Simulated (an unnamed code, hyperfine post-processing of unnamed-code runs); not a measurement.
# Na2ZrCoP4O14: working out a paramagnetic 31P shift

A spin-polarised calculation (DFT, PBEsol+U, plane-wave PAW, default files (PAW set soft_2), collinear spin, scalar-relativistic; the unnamed code) with all Co moments parallel (S = 1.5 each) puts a spin density ρ↑ − ρ↓ of 0.2151 e/Å³, counted along the moments, at one P nucleus (2 Co through links of 134° (1) and 145° (1)). Take g = 2, spin-only moments and Θ = 0 K (a pure Curie law); γ/2π of 31P is 17.2515 MHz/T.

**Task.** Find the contact field, the hyperfine constant and the contact shift at 330 K and 360 K, supposing that the crystal is a paramagnet with these local moments at both.

1. A spin density ρ_s carries a moment density μB ρ_s, and the contact field is B_c = (2μ₀/3) μB ρ_s. For 1 e/Å³ that is 7.769 T, so B_c = 1.671 T.

2. With H = A S·I summed over the ions, A = γB_c/(2πS) = 17.2515 × 1.671 / 1.5 = 19.2 MHz.

3. In a field B0 the paramagnet reaches only a fraction of saturation, M/M_sat = g μB (S + 1) B0 / [3 k_B (T − Θ)]. At 330 K this is 3.3925e-03 per tesla, or 2.39 % at 7.05 T.

4. The shift is that fraction of B_c over B0, so B0 drops out: δ = 1.671 × 3.3925e-03 × 10⁶ = 5670 ppm at 330 K.

5. At 360 K it scales by (330 − Θ)/(360 − Θ) = 0.917, to 5200 ppm.

6. The sign says that the spin at the nucleus is parallel to the Co moments, as where half-filled orbitals delocalise onto the site. Over this level and the 2 others of the session's ladder with the same moment and an open gap (any hybrids aside), the field runs from 1.52 to 1.67 T. Orbital and pseudocontact parts are not included.

Wall times in the study that this comes from, which may hold more runs than are used here (unnamed code, Na2ZrCoP4O14, 22 atoms), all on 8 threads of Arm Neoverse V1, shared host:

| run | level | k-mesh | cutoff | wall time |
| --- | --- | --- | --- | --- |
| relaxation of atoms and fields at the nuclei | PBEsol+U, spin-polarised | 3×4×3 | 420 eV | 4.9 min |
| SCF and fields at the nuclei | PBEsol+U, spin-polarised | 4×4×4 | 420 eV | 2.3 min |
| SCF and fields at the nuclei | r2SCAN+U, spin-polarised | 4×4×4 | 500 eV | 9.6 min |
| SCF and fields at the nuclei | LDA+U, spin-polarised | 4×4×4 | 420 eV | 4.7 min |
| SCF and fields at the nuclei (altered settings) | PBEsol+U, spin-polarised | 4×4×4 | 420 eV | 2.3 min |

[Hosts, paths, dates, database ids (printed as entryN), source tags and the programs' standing remarks are cut or masked in the printed files.]
